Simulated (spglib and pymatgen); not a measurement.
**Cs2Hg3H2I8O structure problem**

```
CELL_PARAMETERS angstrom
      3.89979   -11.34016     0.00000
      3.89979    11.34016     0.00000
     -2.51378     0.00000     7.69133
ATOMIC_POSITIONS crystal
  Cs 0.30268 0.55124 0.28946
  Cs 0.55124 0.30268 0.28946
  Hg 0.87513 0.26395 0.65835
  Hg 0.26395 0.87513 0.65835
  Hg 0.18049 0.18049 0.73215
  H  0.72771 0.72771 0.50762
  H  0.58780 0.58780 0.60640
  I  0.06515 0.06515 0.37462
  I  0.26689 0.65699 0.78999
  I  0.65699 0.26689 0.78999
  I  0.72865 0.11849 0.30110
  I  0.11849 0.72865 0.30110
  I  0.88192 0.07902 0.84378
  I  0.07902 0.88192 0.84378
  I  0.52679 0.52679 0.95756
  O  0.59757 0.59757 0.48877
```

Task: Write the same structure as an XYZ file.

Result: 
```xyz
16
Lattice="3.8998 -11.3402 0.0000 3.8998 11.3402 0.0000 -2.5138 0.0000 7.6913" Properties=species:S:1:pos:R:3 pbc="T T T"
Cs     2.6025     2.8187     2.2263
Cs     2.6025    -2.8187     2.2263
Hg     2.7872    -6.9309     5.0636
Hg     2.7872     6.9309     5.0636
Hg    -0.4327     0.0000     5.6312
H      4.3998     0.0000     3.9043
H      3.0602     0.0000     4.6640
I     -0.4336     0.0000     2.8813
I      1.6171     4.4238     6.0761
I      1.6171    -4.4238     6.0761
I      2.5468    -6.9193     2.3159
I      2.5468     6.9193     2.3159
I      1.6264    -9.1050     6.4898
I      1.6264     9.1050     6.4898
I      1.7016     0.0000     7.3649
O      3.4321     0.0000     3.7593
```

Coordinates from mp-1105928 of the Materials Project (computed, not measured). By spglib and pymatgen, symprec 0.01 Å.
